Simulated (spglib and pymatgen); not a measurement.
A powder of Tm3Ni13B2 is hexagonal.

Simulated powder pattern, Cu Kα1, λ = 1.54056 Å (kinematic, ideal powder, no thermal factors, no anomalous dispersion; the 18 strongest lines at most, above 1 %, up to 2θ = 90°):

| 2θ (°) | I/Imax (%) |
|---|---|
| 20.83 | 11 |
| 24.41 | 6.0 |
| 32.30 | 80 |
| 36.49 | 34 |
| 40.16 | 7.6 |
| 41.25 | 9.4 |
| 42.39 | 59 |
| 44.39 | 100 |
| 50.01 | 15 |
| 60.64 | 5.0 |
| 63.05 | 24 |
| 63.48 | 15 |
| 65.68 | 6.1 |
| 67.59 | 16 |
| 71.19 | 23 |
| 77.54 | 19 |
| 86.50 | 10 |
| 86.88 | 6.6 |

**Question.** What lattice and cell parameters give these lines?

**Answer.** Centring P, a = 4.9202 Å, b = 4.9202 Å, c = 10.9328 Å, α = 90.00°, β = 90.00°, γ = 120.00°. Lines: 20.83° (1 0 -1 0), 24.41° (0003), 32.30° (1 0 -1 3), 36.49° (1 1 -2 0), 40.16° (1 1 -2 2), 41.25° (0005), 42.39° (2 0 -2 0), 44.39° (1 1 -2 3), 50.01° (0006), 60.64° (2 0 -2 5), 63.05° (2 1 -3 3), 63.48° (1 1 -2 6), 65.68° (3 0 -3 0), 67.59° (2 0 -2 6), 71.19° (3 0 -3 3), 77.54° (2 2 -4 0), 86.50° (3 1 -4 3), 86.88° (3 0 -3 6). The structure behind the pattern has space group P6/mmm (No. 191); the lines alone need not fix it.

The structure is the DFT-relaxed one (GGA, GGA+U or r2SCAN) of Materials Project entry mp-1188278. (spglib and pymatgen; tolerance 0.01 Å.)
